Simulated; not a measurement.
**Cs3Sr2PbBr9 (perovskite [001] superlattice) (P4/mmm): converging the G0W0 gap**

How do accuracy and time trade against each other in G0W0 on Cs3Sr2PbBr9 (perovskite [001] superlattice) (P4/mmm)?

Calculated with an electronic-structure code; G0W0 on PBEsol, plane waves, PAW.

The structure was built from a prototype and need not be the compound's stable phase.

## 1. The structure

Symmetry: P4/mmm, No. 123, tetragonal system. The conventional cell has a = 5.889 Å, b = 5.889 Å, c = 17.686 Å, α = 90.00°, β = 90.00°, γ = 90.00°. Nearest to Cs lie 12 Br at 4.15 to 4.18 Å. Br has 1 Pb at 2.94 Å and 1 Sr at 2.95 Å and 4 Cs at 4.16 Å nearest. Pb has 6 Br at 2.94 Å nearest. Br has 2 Pb at 2.94 Å and 4 Cs at 4.15 Å nearest. Sr has 6 Br at 2.94 to 2.95 Å nearest. Nearest to Br lie 2 Sr at 2.94 Å and 4 Cs at 4.17 to 4.18 Å. It derives from CsPbBr3. Farther neighbours and most contacts between anions are not listed.

The structure was relaxed with PBEsol. The runs that relaxed it are not among those shown. Spin-orbit coupling is left out unless a step names it. The default PAW set here is soft_2. Its files were made with PBE.

## 2. 276 empty bands, screening to 34 eV

G0W0 replaces the xc potential by the self-energy, built once from these orbitals. Only a window of levels is corrected, while the sums run over the empty bands that the input names.

Contents of input.yaml:

```yaml
crystal:
  lattice:
    - [5.8889638611, 0.0, 0.0]
    - [0.0, 5.8889638611, 0.0]
    - [0.0, 0.0, 17.6864649325]
  atoms:
    - { symbol: Cs, position: [0.0, 0.0, 0.0838555868] }
    - { symbol: Br, position: [0.5, 0.5, 0.0828038072] }
    - { symbol: Pb, position: [0.5, 0.5, 0.2491518291] }
    - { symbol: Br, position: [0.5, 0.0, 0.2491518291] }
    - { symbol: Br, position: [0.0, 0.5, 0.2491518291] }
    - { symbol: Cs, position: [0.0, 0.0, 0.4144480713] }
    - { symbol: Br, position: [0.5, 0.5, 0.4154998509] }
    - { symbol: Sr, position: [0.5, 0.5, 0.5823835515] }
    - { symbol: Br, position: [0.5, 0.0, 0.5820390778] }
    - { symbol: Br, position: [0.0, 0.5, 0.5820390778] }
    - { symbol: Cs, position: [0.0, 0.0, 0.7491518291] }
    - { symbol: Br, position: [0.5, 0.5, 0.7491518291] }
    - { symbol: Sr, position: [0.5, 0.5, 0.9159201067] }
    - { symbol: Br, position: [0.5, 0.0, 0.9162645804] }
    - { symbol: Br, position: [0.0, 0.5, 0.9162645804] }
kpoints:
  mp_grid: { grid: [2, 2, 2] }
hamiltonian:
  xc: pbesol
scf:
  occupations: { method: fixed }
gw:
  n_empty_bands: 276
  ecut_chi: 34
  qp_bands: [v4, c4]
  qp_kpoints: band_edges
  screening: { model: contour_deformation }
```

On the command line:

```console
$ dft run input.yaml --threads 4 --pin off --max-ram 17510MiB --backend cpu --events-out ev --progress --plain --runs-dir out
```

Numbers of over 12 decimals in the logs are rounded to 6 here.

The log of the run:

```text
Engine: dft, aarch64-unknown-linux-gnu
Pseudopotentials: kind: paw
Pseudopotential: Cs, paw, valence charge 9, recommended cutoff 420 eV (normal), Cs.paw
Pseudopotential: Br, paw, valence charge 7, recommended cutoff 420 eV (normal), Br.paw
Pseudopotential: Pb, paw, valence charge 14, recommended cutoff 420 eV (normal), Pb.paw
Pseudopotential: Sr, paw, valence charge 10, recommended cutoff 420 eV (normal), Sr.paw
Functional definition: PBEsol
  exchange = pbesol_x
  correlation = pbesol_c
Crystal: 15 atoms, lattice volume = 613.365 Å³
Basis set: ecut = 420 eV, 11895 PW (Γ)
Bands: 77, of which v1, the nominal top of the filled ones, is band 62 counted from 1 (61 counted from 0)
Symmetry: 16 space group operations
Space group: P4/mmm (ITA 123), of the structure as read, at distance tolerance 8.5e-5 Å
k-points: 6 of 8
Non-local potential: Cs, projectors of the file, l = 0: 3, l = 1: 2, l = 2: 2, l = 3: 2
Non-local potential: Br, projectors of the file, l = 0: 2, l = 1: 2, l = 2: 2
Non-local potential: Pb, projectors of the file, l = 0: 2, l = 1: 2, l = 2: 2, l = 3: 2
Non-local potential: Sr, projectors of the file, l = 0: 3, l = 1: 2, l = 2: 2
PAW form: soft (Blöchl's): semilocal exchange-correlation on the pseudo side does not see the compensation charge
PAW frozen core: Cs, regenerated for the run's functional, and the local potential with it (the file was generated under x = pbe(κ = 0.804, μ = 0.219515), c = pbe(β = 0.066725))
PAW frozen core: Br, regenerated for the run's functional, and the local potential with it (the file was generated under x = pbe(κ = 0.804, μ = 0.219515), c = pbe(β = 0.066725))
PAW frozen core: Pb, regenerated for the run's functional, and the local potential with it (the file was generated under x = pbe(κ = 0.804, μ = 0.219515), c = pbe(β = 0.066725))
PAW frozen core: Sr, regenerated for the run's functional, and the local potential with it (the file was generated under x = pbe(κ = 0.804, μ = 0.219515), c = pbe(β = 0.066725))
PAW one-centre angular grid: Cs, 194 points (default); XC on 64 Gauss nodes
PAW one-centre angular grid: Br, 110 points (default); XC on 64 Gauss nodes
PAW one-centre angular grid: Pb, 590 points (default); XC on 64 Gauss nodes
PAW one-centre angular grid: Sr, 110 points (default); XC on 64 Gauss nodes
Initial density: superposition of atomic densities (neutral atoms: chi_scale 0, normalization atom), corrected by the library's trained network
Initial wavefunctions: pseudopotential atomic-orbital guess
Functional: x = pbesol(κ = 0.804, μ = 0.123457), c = pbesol(β = 0.046)
SCF iter   1: F=—  HF=-60150.627569 eV  |F-HF|=—  |Δ(HF+E_count)|=         —  Δρ=2.11e-3  dr2=3.52e-2  ethr=1.77e-3  ⟨swp⟩=5.3  Hψ=1879  notcnv=0  defer=77
preconditioner: auto → Resta (q_TF=auto, 2.090 Å⁻¹)  ε∞=2.9  [insulator: Δε(μ)=2.114 eV  Ē_g=10.541 eV  n_scr=90 (ndim 8)  ℏωp=14.4 eV  f_vac=0.042  ε∞_Penn≈2.9]
SCF iter   2: F=—  HF=-60150.621279 eV  |F-HF|=—  |Δ(HF+E_count)|=   6.29e-3  Δρ=1.06e-3  dr2=6.81e-3  ethr=2.84e-5  ⟨swp⟩=3.3  Hψ=871  notcnv=0  defer=78
SCF iter   3: F=—  HF=-60150.620823 eV  |F-HF|=—  |Δ(HF+E_count)|=   4.56e-4  Δρ=2.15e-4  dr2=4.35e-4  ethr=5.49e-6  ⟨swp⟩=3.0  Hψ=734  notcnv=0  defer=78
SCF iter   4: F=—  HF=-60150.620903 eV  |F-HF|=—  |Δ(HF+E_count)|=   8.02e-5  Δρ=5.96e-5  dr2=3.86e-5  ethr=3.51e-7  ⟨swp⟩=2.0  Hψ=763  notcnv=0  defer=78
SCF iter   5: F=—  HF=-60150.620928 eV  |F-HF|=—  |Δ(HF+E_count)|=   2.43e-5  Δρ=1.76e-5  dr2=3.01e-6  ethr=3.11e-8  ⟨swp⟩=2.0  Hψ=774  notcnv=0  defer=78
SCF iter   6: F=—  HF=-60150.620931 eV  |F-HF|=—  |Δ(HF+E_count)|=   3.15e-6  Δρ=3.77e-6  dr2=1.43e-7  ethr=2.43e-9  ⟨swp⟩=2.0  Hψ=723  notcnv=0  defer=78
SCF iter   7: F=-60150.620931 eV  HF=-60150.620931 eV  |F-HF|=1.25e-8  |Δ(HF+E_count)|=   2.37e-7  Δρ=7.96e-7  dr2=8.52e-9  ethr=8.06e-11  ⟨swp⟩=20.7  Hψ=3250  notcnv=0
SCF 1 converged in 7 iterations: F = -60150.620931 eV  dr2 = 8.52e-9
  greatest PAW one-centre occupation: 0.987 electrons in one spin orbital (limit 2), on the Sr atom at site 12 (counted from 0), in its partial waves of l = 0
NSCF: frozen V_eff on 6 k-points
G₀W₀ screening: q 1/6
[... further progress lines ...]
SCF converged after 7 iterations
Free energy (F): -60150.620931 eV
Harris-Foulkes:  -60150.620931 eV  (|F-HF|=1.25e-8)
Internal energy: -60150.620931 eV  (E = F + TS)
E sigma→0 (E₀):  -60150.620931 eV
Fermi energy:    3.077547 eV
--- Per-component energies (eV) ---
  E_band       = -758.823805
  E_kinetic    = 2411.209090
  E_local      = -6483.839504  (includes V_loc(G=0)·N_el)
  E_nonlocal   = 1488.053233
  E_hartree    = 2091.710286
  E_xc         = -3440.250566
  E_vxc        = -1775.701195  (∫ρ·V_xc dr)
  E_paw        = -50316.595694  (= ΣΔE_a)
  E_vpaw       = -581.968812  (= ΣTr[D̂ρ^β])
  E_aug_tail   = 0.000034  (compensation charges beyond the density's cutoff)
  E_ewald      = -5902.501535
  E_core_change = 1.593725  (= ΣΔE_core)
  E_smearing   = -0.000000  (= −TS)
  E_closure    = -0.000000  (closes the sum)
  Σ components = -60150.620931   (vs F -60150.620931, Δ=0.00e0)
--- Band table (eV; the first three rows and the last of 6) ---
  k-point 0: bands = [... 58 lower, 1.5517, 1.5640, 1.6182, 1.6182, 6.1459, 6.8925, 6.9032, 7.0433, ... 11 higher]
  k-point 1: bands = [... 58 lower, 1.5633, 1.6067, 1.6067, 1.6897, 6.2544, 6.5471, 6.9058, 7.0393, ... 11 higher]
  k-point 2: bands = [... 58 lower, 1.4685, 1.7257, 1.7543, 2.3494, 5.6716, 6.6810, 7.3354, 7.7945, ... 11 higher]
  k-point 5: bands = [... 58 lower, 1.8540, 1.8595, 1.9024, 3.0775, 5.1480, 5.1480, 6.1254, 7.8371, ... 11 higher]
--- G₀W₀: contour deformation, 6 samples at zero and on the imaginary axis and 1 off it, 8 q-points, 276 empty bands' worth ---
  eigenvalues of the whole cell's RPA ε∞ on this k-mesh (on a slab, of 1 + 4πα/V) = 3.0307, 5.3586, 5.3586; static W/v taken at q = 0 is -0.092585
  bands read: the sum over 338 bands ends inside a degenerate multiplet in 2 slots, whose members it reads at an even weight; the widest, k=1: bands 338 to 339 (counted from 1) at 1/2 each
  gw.qp_kpoints: band_edges: 6 of 6 stored k-points solved, in 1 pass; an edge of the gap read off the rows below is read off those points alone
    ik  band        ε_KS         Σx   Σc(E_QP)       V_xc       Z   E_QP_lin       E_QP  E_QP is
     0    59      1.5517   -19.6072     3.0275   -15.7843  0.7642     0.7342     0.7563  root
     0    60      1.5640   -19.3189     2.9774   -15.6581  0.7583     0.8645     0.8806  root
     0    61      1.6182   -19.7248     3.0231   -15.9467  0.7636     0.8435     0.8632  root
     0    62      1.6182   -19.7248     3.0231   -15.9467  0.7636     0.8435     0.8632  root
     0    63      6.1459    -4.1832    -3.1673    -7.9499  0.8115     6.7557     6.7452  root
     0    64      6.8925    -7.3142    -3.1441   -11.4180  0.7936     7.8849     7.8522  root
     0    65      6.9032    -4.9504    -3.5426    -9.5970  0.7962     8.0536     8.0072  root
     0    66      7.0433    -5.1093    -3.6189    -9.8778  0.7942     8.2447     8.1928  root
     1    59      1.5633   -19.6050     3.0340   -15.7967  0.7627     0.7681     0.7891  root
     1    60      1.6067   -19.7196     3.0188   -15.9306  0.7646     0.8160     0.8365  root
     1    61      1.6067   -19.7196     3.0188   -15.9306  0.7646     0.8160     0.8365  root
     1    62      1.6897   -19.4967     2.7021   -16.2565  0.7655     1.1426     1.1516  root
     1    63      6.2544    -5.2094    -3.1570    -9.0760  0.8065     6.9793     6.9638  root
     1    64      6.5471    -4.2528    -3.1678    -8.0452  0.8102     7.1832     7.1717  root
     1    65      6.9058    -4.9553    -3.5455    -9.6066  0.7962     8.0582     8.0116  root
     1    66      7.0393    -5.0993    -3.6135    -9.8589  0.7943     8.2369     8.1854  root
     2    59      1.4685   -19.4416     3.0532   -15.6425  0.7586     0.7029     0.7226  root
     2    60      1.7257   -19.2643     2.9777   -15.5232  0.7617     0.9421     0.9624  root
     2    61      1.7543   -19.3163     3.0640   -15.5643  0.7535     1.0496     1.0662  root
     2    62      2.3494   -19.6673     2.3706   -17.0196  0.7657     2.0702     2.0724  root
     2    63      5.6716    -8.7837    -3.1051   -13.0735  0.7809     6.9132     6.8563  root
     2    64      6.6810    -9.0617    -3.0190   -13.2453  0.7848     7.8988     7.8456  root
     2    65      7.3354    -5.4838    -3.6624   -10.3158  0.7907     8.5599     8.5050  root
     2    66      7.7945    -4.8904    -3.1489    -8.8372  0.8048     8.6132     8.5925  root
[...]
5    59      1.8540   -19.5060     2.9809   -15.7353  0.7648     1.0426     1.0642  root
     5    60      1.8595   -19.5245     2.9837   -15.7531  0.7647     1.0503     1.0717  root
     5    61      1.9024   -19.5310     3.1092   -15.7541  0.7519     1.2193     1.2348  root
     5    62      3.0775   -19.6693     2.0816   -17.4601  0.7736     2.9495     2.9499  root
     5    63      5.1480    -8.1320    -3.0469   -12.2803  0.7865     6.2947     6.2495  root
     5    64      5.1480    -8.1320    -3.0469   -12.2803  0.7865     6.2947     6.2495  root
     5    65      6.1254    -8.2955    -2.9468   -12.3160  0.7913     7.2403     7.1991  root
     5    66      7.8371    -3.3923    -3.2445    -7.3317  0.8090     8.5469     8.5319  root
```

Elapsed: 1.8 min, on 4 threads of Arm Neoverse V2, shared host; peak memory 3 GiB.

Numbers from this step:

| Property | Result |
| --- | --- |
| bands summed | 338 |
| RPA ε∞ on this mesh (eigenvalues) | 3.031, 5.359, 5.359 |
| plane waves in the screening matrix | 269 |
| q-points in the mesh | 8 |
| G0W0 gap on the mesh | 3.300 eV |
| k of the valence top | -0.5, -0.5, -0.5 |
| k of the conduction bottom | -0.5, -0.5, -0.5 |
| starting gap on the mesh | 2.070 eV |
| Z at the valence top | 0.7736 |
| Z at the conduction bottom | 0.7865 |
| least direct G0W0 gap on the computed points | 3.300 eV |

The gap on the mesh goes from 2.07 eV to 3.30 eV, a correction of +1.23 eV. Between the two edge states, bare exchange in place of the xc potential would open the gap by 6.36 eV, and correlation takes back 5.13 eV.

## 3. 1072 empty bands, screening to 84 eV

Another rung: the empty bands reach about as high as the screening cutoff, so the two stay in balance.

Changes to input.yaml since step 2:

```diff
@@ -28,4 +28,4 @@
 gw:
-  n_empty_bands: 276
-  ecut_chi: 34
+  n_empty_bands: 1072
+  ecut_chi: 84.0
   qp_bands: [v4, c4]
```

The log of the run:

```text
[...]
Crystal: 15 atoms, lattice volume = 613.365 Å³
Basis set: ecut = 420 eV, 11895 PW (Γ)
Bands: 77, of which v1, the nominal top of the filled ones, is band 62 counted from 1 (61 counted from 0)
Symmetry: 16 space group operations
[...]
k-points: 6 of 8
[...]
SCF iter   1: F=—  HF=-60150.627569 eV  |F-HF|=—  |Δ(HF+E_count)|=         —  Δρ=2.11e-3  dr2=3.52e-2  ethr=1.77e-3  ⟨swp⟩=5.3  Hψ=1879  notcnv=0  defer=77
[...]
SCF iter   7: F=-60150.620931 eV  HF=-60150.620931 eV  |F-HF|=1.25e-8  |Δ(HF+E_count)|=   2.37e-7  Δρ=7.96e-7  dr2=8.52e-9  ethr=8.06e-11  ⟨swp⟩=20.7  Hψ=3250  notcnv=0
SCF 1 converged in 7 iterations: F = -60150.620931 eV  dr2 = 8.52e-9
[...]
NSCF: frozen V_eff on 6 k-points
G₀W₀ screening: q 1/6
[... further progress lines ...]
SCF converged after 7 iterations
Free energy (F): -60150.620931 eV
[...]
Internal energy: -60150.620931 eV  (E = F + TS)
E sigma→0 (E₀):  -60150.620931 eV
Fermi energy:    3.077547 eV
[...]
--- Band table (eV; the first three rows and the last of 6) ---
  k-point 0: bands = [... 58 lower, 1.5517, 1.5640, 1.6182, 1.6182, 6.1459, 6.8925, 6.9032, 7.0433, ... 11 higher]
  k-point 1: bands = [... 58 lower, 1.5633, 1.6067, 1.6067, 1.6897, 6.2544, 6.5471, 6.9058, 7.0393, ... 11 higher]
  k-point 2: bands = [... 58 lower, 1.4685, 1.7257, 1.7543, 2.3494, 5.6716, 6.6810, 7.3354, 7.7945, ... 11 higher]
  k-point 5: bands = [... 58 lower, 1.8540, 1.8595, 1.9024, 3.0775, 5.1480, 5.1480, 6.1254, 7.8371, ... 11 higher]
[...]
0    59      1.5517   -19.6072     2.6544   -15.7843  0.7560     0.3285     0.3831  root
     0    60      1.5640   -19.3189     2.6016   -15.6581  0.7498     0.4612     0.5047  root
     0    61      1.6182   -19.7248     2.6413   -15.9467  0.7553     0.4306     0.4814  root
     0    62      1.6182   -19.7248     2.6413   -15.9467  0.7553     0.4306     0.4814  root
     0    63      6.1459    -4.1832    -3.2976    -7.9499  0.8107     6.6208     6.6149  root
     0    64      6.8925    -7.3142    -3.4362   -11.4180  0.7898     7.5735     7.5601  root
     0    65      6.9032    -4.9504    -3.8285    -9.5970  0.7935     7.7428     7.7213  root
     0    66      7.0433    -5.1093    -3.9156    -9.8778  0.7912     7.9200     7.8961  root
[...]
5    63      5.1480    -8.1320    -3.4152   -12.2803  0.7824     5.8974     5.8812  root
     5    64      5.1480    -8.1320    -3.4152   -12.2803  0.7824     5.8974     5.8812  root
     5    65      6.1254    -8.2955    -3.3144   -12.3160  0.7865     6.8460     6.8314  root
     5    66      7.8371    -3.3923    -3.4154    -7.3317  0.8085     8.3687     8.3610  root
```

Wall time 17 min (4 threads); peak memory 12 GiB; 65 min of CPU time.

Numbers from this step:

* bands summed: 1134
* RPA ε∞ on this mesh (eigenvalues): 3.002, 5.223, 5.223
* plane waves in the screening matrix: 1079
* q-points in the mesh: 8
* G0W0 gap on the mesh: 3.486 eV
* k of the valence top: -0.5, -0.5, -0.5
* k of the conduction bottom: -0.5, -0.5, -0.5
* starting gap on the mesh: 2.070 eV
* Z at the valence top: 0.7652
* Z at the conduction bottom: 0.7824
* least direct G0W0 gap on the computed points: 3.486 eV

Against the run with 2×2×2 mesh, 276 empty bands, screening to 34 eV, the gap moves by +0.19 eV.

## 4. Convergence and cost

Times are wall times on 4 threads of Arm Neoverse V2, shared host, good to a factor of about two.

| mesh | files | frequency | bands summed | cutoff (eV) | start (eV) | G0W0 (eV) | time | host memory (GiB) |
| --- | --- | --- | --- | --- | --- | --- | --- | --- |
| 2×2×2 | default PAW | contour deformation | 338 | 34 | 2.070 | 3.300 | 1.8 min | 3.0 |
| 2×2×2 | default PAW | contour deformation | 1134 | 84 | 2.070 | 3.486 | 17 min | 12 |

How the two edges are built up, in eV (the quasiparticle level is the starting level plus Σx plus Σc less Vxc):

| run | edge | start | Σx | Σc | Vxc | Z | QP |
| --- | --- | --- | --- | --- | --- | --- | --- |
| 338 bands | valence top | 3.08 | -19.67 | 2.08 | -17.46 | 0.77 | 2.95 |
| 338 bands | conduction bottom | 5.15 | -8.13 | -3.05 | -12.28 | 0.79 | 6.25 |
| 1134 bands | valence top | 3.08 | -19.67 | 1.53 | -17.46 | 0.77 | 2.40 |
| 1134 bands | conduction bottom | 5.15 | -8.13 | -3.42 | -12.28 | 0.78 | 5.88 |

## 5. Results

```yaml
338_bands_34_ev: 3.300 eV
1134_bands_84_ev: 3.486 eV
estimated_limit_in_bands_and_cutoff: 3.56 eV
mesh_and_start: 2×2×2, PBEsol
```

A line in one over the bands through the two rungs gives 3.56 eV, +0.08 eV from the top rung; with two points alone it is an unchecked estimate. The rungs stand 0.27 eV (338 bands) and 0.08 eV (1134 bands) from it. From 338 to 1134 bands the gap moves by +0.19 eV while the time grows 9.5-fold. Σc changes by −0.55 eV at the valence top and −0.37 eV at the conduction bottom, so the levels themselves move more than the gap between them. The 2×2×2 mesh is coarse for this cell (its supercell is 12 Å along the shortest edge). The RPA ε∞ on it, from the PBEsol start, is 3.00 and 5.22; such meshes misread the long-range screening, most where the gap is narrow. Where an edge is built on 6p states of lead, bismuth or thallium, scalar-relativistic gaps usually stand too wide, by a few tenths to over one eV. The many-body steps are scalar-relativistic: spin-orbit coupling is not in them.

[Paths, hosts, dates, memory and timing lines, banners, echoed tables and standing remarks are left out of the program output.]

[Logs are printed without paths, hosts, clocks, repeated set-up lines and the standing remarks that a program may print on its own settings, such as how far it seeks lower states.]

[Runs of the session that timed out or met a known fault of the program may be left out.]

[Cells called generated may have been cut or substituted from an entry of the Crystallography Open Database or the Materials Project.]

[Hosts, paths, dates, database ids (printed as entryN), source tags and the programs' standing remarks are cut or masked in the printed files.]
